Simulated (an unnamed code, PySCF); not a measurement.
Reaction (SMILES): FC(F)F [fluoroform] + 3 [H][H] (H2) -> C (CH4) + 3 F (HF)
Structures are relaxed separately at B3LYP-D3(BJ)/def2-TZVP in the unnamed code.
Geometry of the first species:
```
C
F 1 1.3402
F 1 1.3402 2 108.50
F 1 1.3402 2 108.50 3 117.69
H 1 1.0903 2 110.43 4 121.16
```
Charge 0, spin multiplicity 1.

Wanted: energy of full hydrogenation (electronic energy difference), in kcal/mol. Correlated levels leave the core frozen unless marked. No spin-orbit coupling. Non-relativistic. Basis-set limits of correlation are two-point, X^-3; Hartree-Fock from the larger set.

CCSD(T)/CBS(cc-pVTZ,cc-pVQZ) (unnamed code) gives -56.8 kcal/mol.

Q: Another calculation gave -54.4 kcal/mol. Which level was it?
(A) wB97X-V/def2-TZVPD (unnamed code)
(B) TPSS/def2-TZVPD (PySCF)
(C) LC-wPBE/def2-TZVPD (unnamed code)
(D) TPSSh/def2-TZVPD (PySCF)

A: C, LC-wPBE/def2-TZVPD (unnamed code). The others give -43.3 (TPSSh), -49.8 (wB97X-V), -40.8 (TPSS) kcal/mol.
